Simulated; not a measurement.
# SrSe4S (built on the sites of a database entry of SrSO4): following an unstable mode

Aim: this structure of SrSe4S (built on the sites of a database entry of SrSO4) is to be tested for unstable modes, and one is followed downhill.

Calculated with an electronic-structure code; DFT PBE, scalar-relativistic, plane waves, norm-conserving pseudopotentials.

This is a report of a sequence of runs, with most program output left out.

The structure was built from a prototype and need not be the compound's stable phase.

**1. Starting point**

It takes space group F-43m (No. 216, cubic). Conventional cell: a = 9.519 Å, b = 9.519 Å, c = 9.519 Å, α = 90.00°, β = 90.00°, γ = 90.00°. Nearest to Sr lie 12 Se at 3.92 Å. Nearest to S lie 4 Se at 2.26 Å. Nearest to Se lie 1 S at 2.26 Å and 3 Sr at 3.92 Å. Farther neighbours and most contacts between anions are not listed.

**2. Zone-centre response**

The cell comes from relaxations at this level that are not shown. The zone centre is the only wavevector solved here; it holds the modes that light can see, as far as symmetry allows. No field response is asked, since the mesh shows no gap.

input.yaml

```yaml
crystal:
  lattice:
    - [0.0, 4.7595965469, 4.7595965469]
    - [4.7595965469, 0.0, 4.7595965469]
    - [4.7595965469, 4.7595965469, 0.0]
  atoms:
    - { symbol: Sr, position: [0.5, 0.5, 0.5] }
    - { symbol: S, position: [0.0, 0.0, 0.0] }
    - { symbol: Se, position: [0.8628027836, 0.8628027836, 0.8628027836] }
    - { symbol: Se, position: [0.4115916491, 0.8628027836, 0.8628027836] }
    - { symbol: Se, position: [0.8628027836, 0.4115916491, 0.8628027836] }
    - { symbol: Se, position: [0.8628027836, 0.8628027836, 0.4115916491] }
kpoints:
  mp_grid: { grid: [8, 8, 8] }
hamiltonian:
  xc: pbe
  pseudopotentials: { kind: nc }
scf:
  occupations: { method: methfessel_paxton, width: 0.2 }
output:
  eigenvalues: true
phonons:
  method: dfpt
```

The run is started by

```sh
$ dft run input.yaml --threads 8 --pin off --max-ram 14336MiB --backend cpu --events-out ev --progress --plain --runs-dir out
```

Elapsed: 4.1 min, on 8 threads of AMD EPYC 9R45 (Zen 5), shared host; peak memory 14 GiB.

This step gave:

```yaml
volume_per_atom: 35.94 Å³
gap_on_the_k_mesh: 0 eV
sum_rule_residual_before_enforcement: 5.00e-4 eV/Å²
point_group: -43m
highest_optical_mode_at_the_zone_centre_no_lo_to_term: 299.9 cm⁻¹
lowest_optical_zone_centre_mode: -128.7 cm⁻¹
```

Patterns of degenerate modes are one choice out of their space. The modes at Γ (shares of kinetic energy by element, %) (negative means imaginary):

```tsv
mode	frequency (cm⁻¹)	symmetry	Sr %	S %	Se %
1	-128.7	T1	0	0	100
2	-128.7	T1	0	0	100
3	-128.7	T1	0	0	100
4	-71.9	T2	63	0	37
5	-71.9	T2	63	0	37
6	-71.9	T2	63	0	37
7	0.0	acoustic	20	7	73
8	0.0	acoustic	20	7	73
9	0.0	acoustic	20	7	73
10	40.8	T2	17	5	78
11	40.8	T2	17	5	78
12	40.8	T2	17	5	78
13	46.5	E	0	0	100
14	46.5	E	0	0	100
15	176.7	A1	0	0	100
16	299.9	T2	0	88	12
17	299.9	T2	0	88	12
18	299.9	T2	0	88	12
```

Displacements in mode 2 (-128.7 cm⁻¹), the largest set to 1:
```
Sr1  0.00  0.00  0.00
S2   0.00  0.00  0.00
Se3  0.44 -0.50  0.06
Se4 -0.44  0.56 -1.00
Se5 -0.50  0.50  1.00
Se6  0.50 -0.56 -0.06
```

Displacements in mode 10 (40.8 cm⁻¹), the largest set to 1:
```
Sr1 -0.54 -0.14  0.69
S2   0.48  0.12 -0.60
Se3 -0.33 -0.09  0.41
Se4  0.54 -0.95 -0.45
Se5 -0.55  0.14  0.19
Se6  0.76  1.00 -0.67
```

Before it was imposed, the acoustic sum rule was missed by 5.0e-4 eV/Å². Small misses are needed for a sound result but don't prove that mesh and cutoff are converged. The lowest optical mode is imaginary, 128.7i cm⁻¹, so the energy falls along it.

**3. The mode frozen in, largest atomic shift 0 Å**

The mode followed lies at Γ with frequency 128.7i cm⁻¹ and is 3-fold degenerate, the softest among the wavevectors solved. At small amplitude the distorted cell has space group no. 146 by a symmetry search on the positions. The undistorted cell that holds it gives the zero of energy on the same k mesh.

Edit input.yaml of step 2 so:

```diff
@@ -20,4 +20,4 @@
 output:
+  forces: true
+  stress: true
   eigenvalues: true
-phonons:
-  method: dfpt
```

Run time: 4.4 s. Hardware: 8 threads; peak memory 2.3 GiB.

Numbers from this step:

```yaml
pressure: 0.001276 GPa
energy_from_the_undistorted_cell: 0 meV/atom
```

The run ends at a pressure of 0.00 GPa, with forces up to 4.9e-4 eV/Å.

**4. The mode frozen in, largest atomic shift 0.6 Å**

The atoms are moved along the unstable eigenvector, the largest shift by 0.6 Å, with the cell fixed.

input.yaml, the sections that differ from step 3:

```yaml
crystal:
  lattice:
    - [0.0, 4.7595965469, 4.7595965469]
    - [4.7595965469, 0.0, 4.7595965469]
    - [4.7595965469, 4.7595965469, 0.0]
  atoms:
    - { symbol: Sr, position: [0.5, 0.5, 0.5] }
    - { symbol: S, position: [0.0, 0.0, 0.0] }
    - { symbol: Se, position: [0.8628027836, 0.7736641215, 0.9519414458] }
    - { symbol: Se, position: [0.4115916491, 0.8628027836, 0.8628027836] }
    - { symbol: Se, position: [0.8628027836, 0.4115916491, 0.7736641215] }
    - { symbol: Se, position: [0.8628027836, 0.9519414458, 0.4115916491] }
# kpoints, hamiltonian, scf, output: as in step 3
```

Elapsed: 14 s, on 8 threads; peak memory 3.4 GiB.

This step gave:

* pressure: -2.175 GPa
* energy from the undistorted cell: -139.9 meV/atom

The energy, extrapolated to zero smearing, is -139.95 meV/atom against the undistorted cell.

The run ends at a pressure of -2.17 GPa, with forces up to 0.62 eV/Å.

**5. Energy along the mode, all amplitudes (two of the runs are shown above)**

An imaginary frequency means negative curvature, so the energy should fall and then rise again as anharmonic terms take over.

Numbers from this step:

```
depth at the lowest point sampled  : 139.9 meV/atom
largest atomic shift at that point : 0.6 Å
```

Table of energy from the parent by largest atomic shift:

```tsv
largest atomic shift (Å)	energy from the parent (meV/atom)
0.000	0
0.040	-2.00
0.080	-7.57
0.140	-20.7
0.220	-43.7
0.320	-75.8
0.450	-113
0.600	-140
```

Displacement at unit largest shift by atom:

```tsv
atom	x (Å)	y (Å)	z (Å)	size
Sr1	0.000	0.000	0.000	0.000
S2	0.000	0.000	0.000	0.000
Se3	0.000	0.707	-0.707	1.000
Se4	0.000	0.000	0.000	0.000
Se5	-0.707	-0.707	0.000	1.000
Se6	0.707	0.000	0.707	1.000
```

The lowest of the steps tried is the last one, at 0.6 Å, 140 meV/atom below the parent; the bottom of the well need not coincide with a step.

**6. Relaxing from the distorted cell**

Starting from the lowest point found, all atoms and the cell are let go, so that strain and other modes of the same symmetry can join in.

Edit input.yaml of step 4 so:

```diff
@@ -23 +23,6 @@
   eigenvalues: true
+relax:
+  adjacent_minimum: "off"
+  f_tol: 0.002
+  max_steps: 120
+  cell: { stress_tol: 0.03 }
```

Run time: 3.5 min. Hardware: 8 threads; peak memory 3.7 GiB.

Relaxation path:

```tsv
step	energy less that of the first step (eV)	largest force component (eV/Å)	pressure (GPa)	volume (Å³)
1	0.0000	0.3594	-2.17	215.65
2	-0.5928	0.4032	-0.97	200.11
3	-0.8914	0.6166	1.78	186.87
4	-1.1161	0.3034	0.48	185.12
5	-1.1827	0.1740	1.34	180.19
6	-1.2079	0.1292	0.46	183.75
7	-1.2132	0.1208	-0.06	185.26
8	-1.2241	0.0188	0.12	187.09
9	-1.2251	0.0076	0.05	188.09
10	-1.2252	0.0047	0.00	188.73
11	-1.2252	0.0008	0.00	188.73
12*	-1.2270	0.0009	0.05	188.73
13	-1.2273	0.0032	0.00	189.36
14	-1.2273	0.0028	0.01	189.53
15	-1.2273	0.0006	0.00	189.55
16*	-1.2273	0.0006	0.00	189.55
```

Relaxation steps marked * repeat the geometry before them on a plane-wave basis chosen anew for their cell, so energy and pressure can jump there.

The run keeps the 3 symmetry operations that it works with, so distortions that break them were not tested.

```tsv
conventional cell, symmetrised	before	after	change
a (Å)	6.731	6.091	-9.5 %
b (Å)	6.731	6.091	-9.5 %
c (Å)	16.488	17.697	+7.3 %
volume (Å³/atom)	35.94	31.59	-12.1 %
```

The atoms that moved most (Å, as changes of fractional coordinates times the final cell):

```tsv
atom	dx	dy	dz	length
Sr1	0.370	-0.370	-0.370	0.641
Se3	-0.465	0.259	-0.204	0.570
Se6	0.204	0.465	0.259	0.570
Se5	-0.259	-0.204	0.465	0.570
Se4	0.137	-0.137	-0.137	0.237
S2	0.013	-0.013	-0.013	0.022
```

The relaxed structure:

```cif
data_structure
_symmetry_space_group_name_H-M 'P 1'
_symmetry_Int_Tables_number 1
_cell_length_a 6.8678
_cell_length_b 6.0911
_cell_length_c 6.0911
_cell_angle_alpha 60.000
_cell_angle_beta 63.676
_cell_angle_gamma 63.676
_cell_volume 189.55
loop_
_atom_site_label
_atom_site_type_symbol
_atom_site_fract_x
_atom_site_fract_y
_atom_site_fract_z
_atom_site_occupancy
Sr1 Sr 0.39142 0.53619 0.53619 1
S2 S 0.99624 0.00125 0.00125 1
Se3 Se 0.91365 0.66910 0.95486 1
Se4 Se 0.37139 0.87620 0.87620 1
Se5 Se 0.91365 0.46239 0.66910 1
Se6 Se 0.91365 0.95486 0.46239 1
```

This step gave:

- pressure: 8.27e-4 GPa
- volume per atom: 31.59 Å³
- gap on the k-mesh: 0.6011 eV

The distorted start has space group R3; the relaxation ends in R3.

**7. The new phase in its own primitive cell**

The relaxed structure is symmetrised, reduced to its primitive cell and relaxed tightly, as its phonons need.

input.yaml

```yaml
crystal:
  lattice:
    - [3.0455649819, 1.7583577621, 5.8991491094]
    - [-3.0455649819, 1.7583577621, 5.8991491094]
    - [0.0, -3.5167155243, 5.8991491094]
  atoms:
    - { symbol: Sr, position: [0.5361934992, 0.5361934992, 0.5361934992] }
    - { symbol: S, position: [0.0012522711, 0.0012522711, 0.0012522711] }
    - { symbol: Se, position: [0.9548626333, 0.6690959941, 0.4623916928] }
    - { symbol: Se, position: [0.8762039096, 0.8762039096, 0.8762039096] }
    - { symbol: Se, position: [0.6690959941, 0.4623916928, 0.9548626333] }
    - { symbol: Se, position: [0.4623916928, 0.9548626333, 0.6690959941] }
kpoints:
  mp_grid: { grid: [6, 6, 6] }
hamiltonian:
  xc: pbe
  pseudopotentials: { kind: nc }
scf:
  occupations: { method: fixed }
output:
  forces: true
  stress: true
  eigenvalues: true
relax:
  adjacent_minimum: "off"
  f_tol: 0.001
  max_steps: 60
  cell: { stress_tol: 0.01 }
```

Elapsed: 25 s, on 8 threads; peak memory 2.5 GiB; 3.1 min of CPU time.

Little changed from the start: no atom moved by 0.005 Å and no cell edge by 0.1 %.

Numbers from this step:

```yaml
pressure: 4.64e-4 GPa
gap_on_the_k_mesh: 0.6046 eV
direct_gap_on_mesh: 0.8456 eV
```

The largest force component left is 0.78 meV/Å and the pressure is 0.000 GPa, within the tolerances set. The cell now holds 31.59 Å³/atom.

**8. Modes of the new phase, k-mesh 6×6×6, occupations fixed**

A relaxed structure may still be a saddle point, so its zone-centre modes are computed. The response to a homogeneous field gives the Born charges and the dielectric tensor.

input.yaml

```yaml
crystal:
  lattice:
    - [3.0456380365, 1.7583999402, 5.8994127528]
    - [-3.0456380365, 1.7583999402, 5.8994127528]
    - [0.0, -3.5167998804, 5.8994127527]
  atoms:
    - { symbol: Sr, position: [0.536202682, 0.536202682, 0.536202682] }
    - { symbol: S, position: [0.0012351907, 0.0012351907, 0.0012351907] }
    - { symbol: Se, position: [0.9548516438, 0.6690834853, 0.4624301685] }
    - { symbol: Se, position: [0.8761968297, 0.8761968297, 0.8761968297] }
    - { symbol: Se, position: [0.6690834853, 0.4624301685, 0.9548516438] }
    - { symbol: Se, position: [0.4624301685, 0.9548516438, 0.6690834853] }
kpoints:
  mp_grid: { grid: [6, 6, 6] }
hamiltonian:
  xc: pbe
  pseudopotentials: { kind: nc }
scf:
  occupations: { method: fixed }
output:
  eigenvalues: true
phonons:
  method: dfpt
  dielectric: true
  rigid_motions: translations
```

The job ended after 10 min (8 threads; peak memory 13 GiB).

This step gave:

```yaml
sum_rule_residual_before_enforcement: 8.28e-4 eV/Å²
miss_of_the_charge_sum_rule: 2.71e-5 e
point_group: 3
highest_optical_mode_at_the_zone_centre_no_lo_to_term: 378.5 cm⁻¹
lowest_optical_zone_centre_mode: 31.67 cm⁻¹
mean_high_frequency_dielectric_constant: 9.889
largest_born_charge_third_of_the_trace: 2.467 e
mean_static_dielectric_constant: 138.6
top_of_the_zone_centre_spectrum_with_the_field: 378.7 cm⁻¹
```

Patterns of degenerate modes are one choice out of their space. The modes at Γ (shares of kinetic energy by element, %):

```tsv
mode	frequency (cm⁻¹)	symmetry	Sr %	S %	Se %
1	0.0	acoustic	20	7	73
2	0.0	acoustic	20	7	73
3	0.0	acoustic	20	7	73
4	31.7	E	23	2	75
5	31.7	E	23	2	75
6	48.6	E	29	0	70
7	48.6	E	29	0	70
8	69.6	E	26	6	68
9	69.6	E	26	6	68
10	81.6	A	32	5	63
11	99.5	A	47	0	53
12	127.2	E	1	0	98
13	127.2	E	1	0	98
14	146.5	A	1	11	87
15	193.6	A	0	0	100
16	254.1	E	0	84	16
17	254.1	E	0	84	16
18	378.5	A	0	76	24
```

Displacements in mode 4 (31.7 cm⁻¹), the largest set to 1:
```
Sr1 -0.74 -0.02  0.00
S2   0.00  0.37  0.00
Se3  0.34 -0.70 -0.04
Se4 -0.46  0.13  0.00
Se5  1.00  0.14 -0.02
Se6 -0.05  0.29  0.06
```

Displacements in mode 18 (378.5 cm⁻¹), the largest set to 1:
```
Sr1  0.00  0.00  0.00
S2   0.00  0.00  1.00
Se3  0.00  0.00 -0.02
Se4  0.00  0.00 -0.36
Se5  0.01  0.00 -0.02
Se6  0.00  0.00 -0.02
```

High-frequency dielectric tensor, which the program warns is not settled by the k meshes in reach. Tensor:

```tsv
	x	y	z
x	12.27	0	0
y	0	12.27	0
z	0	0	5.133
```

Static dielectric tensor, which the program warns is not settled by the k meshes in reach. Tensor:

```tsv
	x	y	z
x	203	0	0
y	0	203	0
z	0	0	9.577
```

Optical modes at the zone centre, without and with the macroscopic field of the longitudinal modes; each column is sorted by frequency, so a row need not hold one and the same mode. Modes with and without the field, by row:

```tsv
rank among optical modes	no field (cm⁻¹)	q along (1, 0, 0) (cm⁻¹)	q along (0, 0, 1) (cm⁻¹)
1	31.7	31.7	31.7
2	31.7	46	31.7
3	48.6	48.6	48.6
4	48.6	53.9	48.6
5	69.6	69.6	69.6
6	69.6	81.6	69.6
7	81.6	99.5	83.7
8	99.5	126.9	121.8
9	127.2	127.2	127.2
10	127.2	146.5	127.2
11	146.5	172.3	154.9
12	193.6	193.6	199.2
13	254.1	254.1	254.1
14	254.1	259.7	254.1
15	378.5	378.5	378.7
```

Born charge (rows field, columns displacement) (e), principal values of the symmetric part by kind of site:

```tsv
atom	atoms with these values	low	middle	high	mean
Sr1	1	2.12	2.12	3.17	2.47
S2	1	-3.16	-3.16	0.23	-2.03
Se3	3	-4.31	-1.12	5.89	0.16
Se4	1	-1.32	-1.32	-0.05	-0.90
```

In full for Se4:

```
-1.32 -0.35  0.00
 0.35 -1.32  0.00
 0.00  0.00 -0.05
```

Transverse modes. Infrared lines, with heights relative to the strongest:

```tsv
position (cm⁻¹)	label	relative intensity
32	E	84
49	E	7.6
70	E	100
82	A	1.6
100	A	8.4
127	E	0.6
146	A	2.4
194	A	2.2
254	E	12
378	A	0.2
```

Before it was imposed, the acoustic sum rule was missed by 8.3e-4 eV/Å² and the charge sum rule by 2.7e-5 e. Small misses are needed for a sound result but don't prove that mesh and cutoff are converged. The lowest optical mode is real, 31.7 cm⁻¹.

**9. Results**

- unstable mode of the parent: q = (0, 0, 0), 129i cm⁻¹
- depth at the lowest point sampled: 140 meV/atom
- largest atomic shift at that point: 0.6 Å
- space group reached (within 0.01 Å): R3
- energy gained over the parent (first relaxation, on the mesh of the frozen mode): 344 meV/atom
- volume per atom, phase reached: 31.6 Å³
- gap on the k-mesh, phase reached: 0.605 eV
- lowest optical zone-centre mode, phase reached: 31.7 cm⁻¹
- highest optical mode at the zone centre (no LO-TO term), phase reached: 379 cm⁻¹

Along this mode the structure falls into R3, 344 meV/atom below the parent. At the parent's cell the well is 139.9 meV/atom deep on the steps tried, with its lowest point at a shift of 0.6 Å. That is the last step tried, so the steps alone don't bracket the bottom of the well. Relaxing atoms and cell changes the gain by +204.00 meV/atom against the lowest step (energies at zero smearing). The new phase has no imaginary mode at the zone centre of its cell; other wavevectors were not checked. Of the 3 patterns followed to their end from this parent, this one ends 97.0 meV/atom above the lowest, I-4. Each path keeps the symmetry of its pattern, so a lower phase may lie along a pattern not tried. With no gap, or one that is small against the smearing, the frequencies hang on the k mesh and the smearing, most of all near Kohn anomalies. In at least one run the field response is not settled by the k meshes in reach, so its dielectric tensor, Born charges and longitudinal modes are rough. A semilocal functional can close a gap that the real compound would have, so the metallic treatment may be an artefact of the level. The starting cell was built on a prototype and not taken from a measurement, so the phase need not exist.

[Logs are printed without paths, hosts, clocks, repeated set-up lines and the standing remarks that a program may print on its own settings, such as how far it seeks lower states.]

[Hosts, paths, dates, database ids (printed as entryN), source tags and the programs' standing remarks are cut or masked in the printed files.]
